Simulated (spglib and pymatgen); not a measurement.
Cs₂LiSmCl₆: a form to analyse

```
Cs2LiSmCl6
1.0
    0.00000     5.36199     5.36199
    5.36199     0.00000     5.36199
    5.36199     5.36199     0.00000
Cs Li Sm Cl
2 1 1 6
Direct
  0.75000   0.75000   0.75000
  0.25000   0.25000   0.25000
  0.50000   0.50000   0.50000
  0.00000   0.00000   0.00000
  0.74757   0.25243   0.25243
  0.25243   0.74757   0.74757
  0.25243   0.74757   0.25243
  0.74757   0.25243   0.74757
  0.25243   0.25243   0.74757
  0.74757   0.74757   0.25243
```

**Question.** Compute the reciprocal basis b1, b2, b3 (a_i·b_j = 2π δ_ij).

**Answer.** rows in 1/Å:
```
-0.5859   0.5859   0.5859
 0.5859  -0.5859   0.5859
 0.5859   0.5859  -0.5859
```

Zone volume 0.8045 Å⁻³.

**Question.** How many irreducible k-points remain of a Γ-centred 4×4×4 mesh, with time reversal?

**Answer.** 8 of 64.

**Question.** Give a standard band path and its points in this reciprocal basis.

**Answer.** One answer among several that fit: the path of Hinuma et al. (seekpath, lattice type cF2): Γ–X, X–U, K–Γ, Γ–L, L–W, W–X.

```
point      k1      k2      k3
-----  ------  ------  ------
Γ      0.0000  0.0000  0.0000
X      0.5000  0.0000  0.5000
U      0.6250  0.2500  0.6250
K      0.3750  0.3750  0.7500
L      0.5000  0.5000  0.5000
W      0.5000  0.2500  0.7500
```

The structure is the DFT-relaxed one (GGA, GGA+U or r2SCAN) of Materials Project entry mp-1112671. By spglib and pymatgen, symprec 0.01 Å.
